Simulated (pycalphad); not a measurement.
**Phase fractions of Al-0.53Cu-0.5Li (at.%)**

All values are pycalphad results on the COST 507 light-alloy database (1999) (1 atm), not direct measurements. The data set is of 1999 and partly superseded. Phase fractions are per mole of atoms. Kinetics are ignored, which matters at the lower temperatures.

```
T (K)  LIQUID  FCC_A1  ALCU_THETA  ALCULI_TB  ALCULI_T1
-----  ------  ------  ----------  ---------  ---------
950     1.000       -           -          -          -
925     0.302   0.698           -          -          -
900         -   1.000           -          -          -
675         -   1.000           -          -          -
650         -   0.999       0.001          -          -
625         -   0.996       0.004          -          -
600         -   0.992           -      0.008          -
575         -   0.989           -      0.011          -
550         -   0.987           -      0.013          -
525         -   0.986           -      0.014          -
500         -   0.985           -      0.015          -
475         -   0.984           -      0.016          -
450         -   0.983           -      0.013      0.004
425         -   0.982           -      0.009      0.009
400         -   0.981           -      0.007      0.012
```

Database names, with the compositions (at.%) that they take in these runs: ALCU_THETA: Al 67 Cu 33; ALCULI_TB: Al 60 Cu 32 Li 8; ALCULI_T1: Al 50 Cu 25 Li 25. FCC_A1 is fcc.
